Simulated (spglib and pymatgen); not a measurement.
# Dy(CoGe)2 in I4/mmm

Space group I4/mmm (No. 139); a = b = 3.919 Å, c = 10.049 Å, α = β = γ = 90.00°

```json
[
 {"atom": "Dy", "site": "2a", "symmetry": "4/mmm", "x": "0.0000", "y": "0.0000", "z": "0.0000"},
 {"atom": "Co", "site": "4d", "symmetry": "-4m2", "x": "0.0000", "y": "0.5000", "z": "0.2500"},
 {"atom": "Ge", "site": "4e", "symmetry": "4mm", "x": "0.0000", "y": "0.0000", "z": "0.3718"}
]
```

In the conventional cell, repeated periodically, the Ge atom at (0.0000, 0.0000, 0.3718) of the first cell is removed; no atom relaxes.

Q: Which space group has the crystal after this change?

A: Tetragonal, point group 4mm (order 8, from 16), Pearson symbol tP9. Sites in one of the equivalent settings:

Space group P4mm (No. 99); a = b = 3.919 Å, c = 10.049 Å, α = β = γ = 90.00°

| atom | site | symmetry | x | y | z |
|---|---|---|---|---|---|
| Dy | 1a | 4mm | 0.0000 | 0.0000 | 0.0000 |
| Co | 2c | 2mm. | 0.0000 | 0.5000 | 0.2500 |
| Ge | 1b | 4mm | 0.5000 | 0.5000 | 0.1282 |
| Dy | 1b | 4mm | 0.5000 | 0.5000 | 0.5000 |
| Co | 2c | 2mm. | 0.0000 | 0.5000 | 0.7500 |
| Ge | 1a | 4mm | 0.0000 | 0.0000 | 0.6282 |
| Ge | 1b | 4mm | 0.5000 | 0.5000 | 0.8718 |

Structure: Materials Project mp-19771, relaxed with DFT. Analysis: spglib and pymatgen, 0.01 Å.
